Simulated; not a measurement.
```
CELL_PARAMETERS angstrom
      1.77835     1.02673     7.88341
     -1.77835     1.02673     7.88341
      0.00000    -2.05346     7.88341
ATOMIC_POSITIONS crystal
  Mo 0.99999 0.99999 0.99999
  Te 0.74309 0.74309 0.74309
  Te 0.59021 0.59021 0.59021
```

Give it as an XYZ file.


```xyz
3
Lattice="1.7783 1.0267 7.8834 -1.7783 1.0267 7.8834 0.0000 -2.0535 7.8834" Properties=species:S:1:pos:R:3 pbc="T T T"
Mo     0.0000     0.0000    23.6501
Te     0.0000     0.0000    17.5743
Te     0.0000     0.0000    13.9587
```

The structure was relaxed: PBE, not spin-polarised, no dispersion term. This is a model phase: the elements were set into a structure type, and it need not exist. Worked out with spglib and pymatgen to 0.01 Å.
